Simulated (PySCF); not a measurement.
Gas-phase reaction: 3 H2BNH2 + 6 N = borazine + 3 N2H2

Computed with PySCF (xtb for GFN2) and rigid-rotor harmonic-oscillator thermochemistry at 1 bar. † marks an energy on the PBE0/def2-TZVP geometry and frequencies; other levels use their own. CCSD(T) freezes the core. 6-31G* has spherical d functions here. Open shells (unrestricted): N (multiplicity 4); the rest are closed-shell singlets. GFN2 has no spin-polarisation term. H2BNH2: computed as isolated molecules; such fragments, hydroxides, amides, oligomers or adducts are transient or little studied in the gas. CCSD(T) isn't extrapolated to the basis-set limit. The harmonic model lacks anharmonicity and excited electronic states, which grow with temperature; levels with a mode under 35 cm⁻¹ are left out.

ΔH° and ΔS° at 298 K: CCSD(T)/def2-SVP† -2198 kJ, -663 J/K; GFN2-xTB -4445 kJ, -661 J/K; HF/6-31G* -850 kJ, -666 J/K; HF/def2-TZVP† -925 kJ, -663 J/K; M06-2X/def2-TZVP† -2471 kJ, -663 J/K.

Task: With the heat capacities included, give log10 K (1 bar) at 600, 1000, 1200, 1600, 1800 K from CCSD(T)/def2-SVP†, GFN2-xTB, HF/6-31G*, HF/def2-TZVP†, M06-2X/def2-TZVP†.

Result: 
```csv
T (K),CCSD(T)/def2-SVP†,GFN2-xTB,HF/6-31G*,HF/def2-TZVP†,M06-2X/def2-TZVP†
600,156.1,351.9,38.6,45.2,179.9
1000,78.8,196.4,8.1,12.3,93.0
1200,59.4,157.4,0.4,4.0,71.3
1600,35.1,108.8,-9.2,-6.4,44.0
1800,27.0,92.5,-12.5,-9.9,34.9
```
